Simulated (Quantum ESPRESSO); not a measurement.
Rb2NaGaCl6: field gradients at the nuclei

```
CELL_PARAMETERS angstrom
      0.00000     5.17890     5.17890
      5.17890     0.00000     5.17890
      5.17890     5.17890     0.00000
ATOMIC_POSITIONS crystal
  Rb 0.75000 0.75000 0.75000
  Rb 0.25000 0.25000 0.25000
  Na 0.50000 0.50000 0.50000
  Ga 0.00000 0.00000 0.00000
  Cl 0.76834 0.23166 0.23166
  Cl 0.23166 0.76834 0.76834
  Cl 0.23166 0.76834 0.23166
  Cl 0.76834 0.23166 0.76834
  Cl 0.23166 0.23166 0.76834
  Cl 0.76834 0.76834 0.23166
```
The geometry is a computed Materials Project entry, not a measured one. It is Rb2NaGaCl6 in Fm-3m; whether this form has been observed was not checked. Stability against distortions was not tested.

Convention: |Vzz| is the largest principal value, η_Q = (Vxx − Vyy)/Vzz, |C_Q| = |eQVzz/h|. Cores are frozen. Against all-electron runs on small test molecules, this scheme's |Vzz| missed by −3 to −9 % on Cl.

Quadrupole moments taken as inputs (sizes, barn, from the tables of PySCF and pymatgen): ⁸⁵Rb 0.276, ²³Na 0.104, ⁶⁹Ga 0.171, ³⁵Cl 0.0817.

**Question.** What do the calculations give at each independent site (field gradients by a PBE PAW density (pw.x of a modified build of Quantum ESPRESSO, JTH datasets) with the all-electron reconstruction of Petrilli and co-workers, 30 Ha, k-mesh 4×4×4 through Γ)?

**Answer.** 
```csv
site,site symmetry,Vzz (10²¹ V/m²),η_Q,∣C_Q∣ (MHz)
"Rb (atoms 1, 2)",-43m,0,–,0 (⁸⁵Rb)
Na (atom 3),m-3m,0,–,0 (²³Na)
Ga (atom 4),m-3m,0,–,0 (⁶⁹Ga)
"Cl (atoms 5, 6, 7, 8, 9, 10)",4mm,13.94,0.00,27.5 (³⁵Cl)
```
